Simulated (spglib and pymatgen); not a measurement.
LiCrS2 in P-3m1

Space group P-3m1 (No. 164); a = 3.494 Å, b = 3.494 Å, c = 5.971 Å, α = 90.00°, β = 90.00°, γ = 120.00°

```tsv
atom	site	symmetry	x	y	z
Li	1b	-3m.	0.0000	0.0000	0.5000
Cr	1a	-3m.	0.0000	0.0000	0.0000
S	2d	3m.	0.3333	0.6667	0.2236
```

Generate every atomic position in the conventional cell.

4 atoms, in fractional coordinates:

```
atom       x       y       z
----  ------  ------  ------
Li    0.0000  0.0000  0.5000
Cr    0.0000  0.0000  0.0000
S     0.3333  0.6667  0.2236
S     0.6667  0.3333  0.7764
```

Coordinates from mp-4226 of the Materials Project (computed, not measured). Worked out with spglib and pymatgen to 0.01 Å.
